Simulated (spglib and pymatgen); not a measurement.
Simulated powder pattern, Cu Kα1, λ = 1.54056 Å (kinematic, ideal powder, no thermal factors, no anomalous dispersion; the 14 strongest lines at most, above 1 %, up to 2θ = 90°):

```
2θ (°)  I/Imax (%)
------  ----------
31.62          100
36.67           93
52.84           61
62.90           45
66.04           20
77.99          9.3
86.58           20
89.42           28
```

### Question
Pick the candidate that matches the pattern.
A) Y3Ge5, Fdd2 (No. 43), a = 5.7688 Å, b = 17.3692 Å, c = 13.7398 Å, α = β = γ = 90.00°
B) YN, Fm-3m (No. 225), a = b = c = 4.8967 Å, α = β = γ = 90.00°
C) VN, P-6m2 (No. 187), a = b = 2.7339 Å, c = 2.6414 Å, α = β = 90.00°, γ = 120.00°
D) Y3Ge4, Cmcm (No. 63), a = 4.0723 Å, b = 10.6667 Å, c = 14.2658 Å, α = β = γ = 90.00°

### Answer
B, YN, Fm-3m (No. 225), a = b = c = 4.8967 Å, α = β = γ = 90.00°

Other candidates: Y3Ge4, DFT-relaxed, Materials Project mp-17381; Y3Ge5, DFT-relaxed, Materials Project mp-17118; VN, DFT-relaxed, Materials Project mp-1018027.

Coordinates from mp-2114 of the Materials Project (computed, not measured). (spglib and pymatgen; tolerance 0.01 Å.)
